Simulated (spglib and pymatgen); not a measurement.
## Cs₂KVF₆: one structure

A powder of Cs2KVF6 is cubic.

Simulated powder pattern, Fe Kα, λ = 1.93735 Å (kinematic, ideal powder, no thermal factors, no anomalous dispersion; the 18 strongest lines at most, above 1 %, up to 2θ = 90°):

| 2θ (°) | I/Imax (%) |
|---|---|
| 20.95 | 3.0 |
| 24.23 | 17 |
| 34.54 | 100 |
| 42.64 | 29 |
| 49.65 | 37 |
| 55.99 | 10 |
| 61.88 | 35 |
| 66.10 | 1.3 |
| 72.84 | 22 |
| 78.06 | 6.0 |
| 83.18 | 20 |
| 88.24 | 9.3 |

Q: What lattice and cell parameters give these lines?

A: With 1/d² = (h² + k² + l²)/a², the values of sin²θ stand in the ratios 3 : 4 : 8 : 12 : 16 : 20 : 24 : 27 : 32 : 36 : 40 : 44. Centring F, a = 9.2296 Å, b = 9.2296 Å, c = 9.2296 Å, α = 90.00°, β = 90.00°, γ = 90.00°. Lines: 20.95° (111), 24.23° (200), 34.54° (220), 42.64° (222), 49.65° (400), 55.99° (420), 61.88° (422), 66.10° (511)+(333), 72.84° (440), 78.06° (442)+(600), 83.18° (620), 88.24° (622). The structure behind the pattern has space group Fm-3m (No. 225); the lines alone need not fix it.

Coordinates from mp-558895 of the Materials Project (computed, not measured). (spglib and pymatgen; tolerance 0.01 Å.)
